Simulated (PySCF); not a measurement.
Gas-phase reaction: 3 NH₃ + 3 AlHCl₂ = AlH₃.NH₃ + 2 AlCl₃.NH₃

Energies from PySCF (xtb for GFN2), thermal terms from the rigid-rotor harmonic-oscillator model, ideal gas at 1 bar. † marks an energy on the PBE0/def2-TZVP geometry and frequencies; other levels use their own. MP2 freezes the core. 6-31G* has spherical d functions here. All species are closed-shell singlets. Adducts (AlH₃.NH₃, AlCl₃.NH₃) have no counterpoise correction, and HF, PBE, BLYP, B3LYP and PBE0 lack dispersion. AlHCl₂, AlH₃.NH₃: computed as isolated molecules; such fragments, hydroxides, amides, oligomers or adducts are transient or little studied in the gas. MP2 isn't extrapolated to the basis-set limit; its ΔH°(298 K) is -450.8 kJ in def2-SVP and -405.2 kJ in def2-TZVPP. The harmonic model lacks anharmonicity and excited electronic states, which grow with temperature; levels with a mode under 35 cm⁻¹ are left out. Soft modes under 120 cm⁻¹ make the harmonic entropy rough for AlCl₃.NH₃.

ΔH° and ΔS° at 298 K: GFN2-xTB -228 kJ, -396 J/K; HF/6-31G* -405 kJ, -433 J/K; HF/def2-TZVP† -361 kJ, -429 J/K; MP2/def2-SVP† -451 kJ, -429 J/K.

Task: With the heat capacities included, give log10 K (1 bar) at 500, 1000, 1200, 1400, 1600 K from GFN2-xTB, HF/6-31G*, HF/def2-TZVP†, MP2/def2-SVP†.

Result: 
| T (K) | GFN2-xTB | HF/6-31G* | HF/def2-TZVP† | MP2/def2-SVP† |
|---|---|---|---|---|
| 500 | 3.3 | 19.8 | 15.4 | 24.8 |
| 1000 | -7.7 | -0.8 | -2.9 | 1.8 |
| 1200 | -9.3 | -4.1 | -5.8 | -1.8 |
| 1400 | -10.4 | -6.4 | -7.8 | -4.4 |
| 1600 | -11.2 | -8.1 | -9.2 | -6.3 |
